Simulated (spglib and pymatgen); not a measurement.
Space group I2₁3 (No. 199); a = 8.008 Å, b = 8.008 Å, c = 8.008 Å, α = 90.00°, β = 90.00°, γ = 90.00°

```csv
atom,site,symmetry,x,y,z
K,8a,.3.,0.2534,0.2534,0.2534
Ge,8a,.3.,0.0174,0.0174,0.0174
O,12b,2..,0.0039,0.5000,0.2500
```

Problem. Which lines does a powder of this crystal give with Fe Kα radiation (λ = 1.93735 Å)?

Solution. Simulated powder pattern, Fe Kα, λ = 1.93735 Å (kinematic, ideal powder, no thermal factors, no anomalous dispersion; the 30 strongest lines at most, above 1 %, up to 2θ = 90°):

| 2θ (°) | d (Å) | I/Imax (%) | hkl |
|---|---|---|---|
| 19.70 | 5.663 | 14 | (110) |
| 28.00 | 4.004 | 19 | (200) |
| 34.47 | 3.269 | 8.9 | (211) |
| 40.01 | 2.831 | 100 | (220) |
| 44.98 | 2.532 | 4.0 | (301)+(310) |
| 53.82 | 2.140 | 3.5 | (312)+(321) |
| 57.87 | 2.002 | 27 | (400) |
| 61.75 | 1.888 | 1.5 | (411)+(330) |
| 65.50 | 1.791 | 5.9 | (402)+(420) |
| 69.13 | 1.707 | 1.4 | (332) |
| 72.68 | 1.635 | 31 | (422) |
| 76.16 | 1.571 | 4.9 | (510)+(413) |
| 82.99 | 1.462 | 6.1 | (512)+(521) |
| 86.35 | 1.416 | 15 | (440) |
| 89.71 | 1.373 | 3.0 | (530)+(433) |

Structure: Materials Project mp-1211960, relaxed with DFT. By spglib and pymatgen, symprec 0.01 Å.
